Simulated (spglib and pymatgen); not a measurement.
An unreduced description of a crystal follows.

```cif
data_Ag2Fe2O4
_chemical_formula_sum 'Ag2 Fe2 O4'
_space_group_name_H-M_alt 'P 1'
_space_group_IT_number 1
_cell_length_a 12.84484
_cell_length_b 3.02697
_cell_length_c 3.02697
_cell_angle_alpha 120.000
_cell_angle_beta 96.767
_cell_angle_gamma 76.370
loop_
_space_group_symop_operation_xyz
  'x, y, z'
loop_
_atom_site_label
_atom_site_type_symbol
_atom_site_fract_x
_atom_site_fract_y
_atom_site_fract_z
_atom_site_occupancy
Ag1 Ag 0.85812 0.96232 0.04948 1
Ag2 Ag 0.35812 0.79566 0.71614 1
Fe1 Fe 0.10812 0.37899 0.38281 1
Fe2 Fe 0.60812 0.87899 0.38281 1
O1 O 0.02495 0.79549 0.04948 1
O2 O 0.69129 0.12915 0.04948 1
O3 O 0.52495 0.62883 0.71614 1
O4 O 0.19129 0.96249 0.71614 1
```

Task: Determine the space group and list the independent atoms.

Result: Hexagonal, point group 6/mmm, Pearson symbol hP8; the primitive cell holds 8 atoms. Sites, in one of the equivalent choices of origin:

Space group P6₃/mmc (No. 194); a = b = 3.027 Å, c = 12.483 Å, α = β = 90.00°, γ = 120.00°

| atom | site | symmetry | x | y | z |
|---|---|---|---|---|---|
| Fe | 2a | -3m. | 0.0000 | 0.0000 | 0.0000 |
| Ag | 2c | -6m2 | 0.3333 | 0.6667 | 0.2500 |
| O | 4f | 3m. | 0.3333 | 0.6667 | 0.0832 |

Structure: Materials Project mp-18966, relaxed with DFT. (spglib and pymatgen; tolerance 0.01 Å.)
